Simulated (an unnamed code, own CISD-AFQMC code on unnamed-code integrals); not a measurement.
C2HN, SMILES `[C-]#[N+][CH]` (excited singlet) (charge 0, multiplicity 1). This singlet is an excited state, 0.12 eV above the relaxed triplet at the level B3LYP/cc-pVTZ // PBE0-D3(BJ)/def2-TZVP (unnamed code).

Cartesian coordinates (Å):
SMILES: [C-]#[N+][CH]
```xyz
4

C      1.6585    -0.1331    -0.1550
N      0.4874     0.0688    -0.0180
C     -0.7408     0.4661     0.1735
H     -1.4051    -0.4018    -0.0004
```
Charge 0, spin multiplicity 1.

Frozen-core correlation energies in cc-pVDZ at a geometry from PBE0-D3(BJ)/def2-TZVP, on an HF energy of -130.61779 Ha (<S^2> = 0.00, restricted and unstable towards unrestricted orbitals). Wave-function levels are from the unnamed code, the walk from an own CISD-AFQMC code on the unnamed code integrals (time step 0.005/Ha, trial state from CCSD amplitudes, largest double 0.08).

```
level     correlation energy (mHa)
--------  ------------------------
MP2                         -367.8
CCSD                        -396.3
CCSD(T)                     -414.0
CCSDT(Q)                    -416.7
```

What correlation energy does phaseless AFQMC give, and where does it lie among these levels?

-416.3 ± 0.4 mHa (one standard error). AFQMC minus each level: MP2 -48.5 mHa, CCSD -20.0 mHa, CCSD(T) -2.4 mHa, CCSDT(Q) +0.3 mHa.
